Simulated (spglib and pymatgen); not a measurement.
## TbHg structure problem

```cif
data_HgTb
_chemical_formula_sum 'Tb1 Hg1'
_space_group_name_H-M_alt 'P 1'
_space_group_IT_number 1
_cell_length_a 3.71131
_cell_length_b 3.71131
_cell_length_c 3.71131
_cell_angle_alpha 90.000
_cell_angle_beta 90.000
_cell_angle_gamma 90.000
loop_
_space_group_symop_operation_xyz
  'x, y, z'
loop_
_atom_site_label
_atom_site_type_symbol
_atom_site_fract_x
_atom_site_fract_y
_atom_site_fract_z
_atom_site_occupancy
Tb1 Tb 0.50000 0.50000 0.50000 1
Hg1 Hg 0.00000 0.00000 0.00000 1
```

Q: Determine the space group and list the independent atoms.

A: Cubic, point group m-3m, Pearson symbol cP2, CsCl type structure; the primitive cell holds 2 atoms. Sites, in one of the equivalent choices of origin:

Space group Pm-3m (No. 221); a = b = c = 3.711 Å, α = β = γ = 90.00°

```json
[
 {"atom": "Tb", "site": "1b", "symmetry": "m-3m", "x": "0.5000", "y": "0.5000", "z": "0.5000"},
 {"atom": "Hg", "site": "1a", "symmetry": "m-3m", "x": "0.0000", "y": "0.0000", "z": "0.0000"}
]
```

The structure is the DFT-relaxed one (GGA, GGA+U or r2SCAN) of Materials Project entry mp-2054. Worked out with spglib and pymatgen to 0.01 Å.
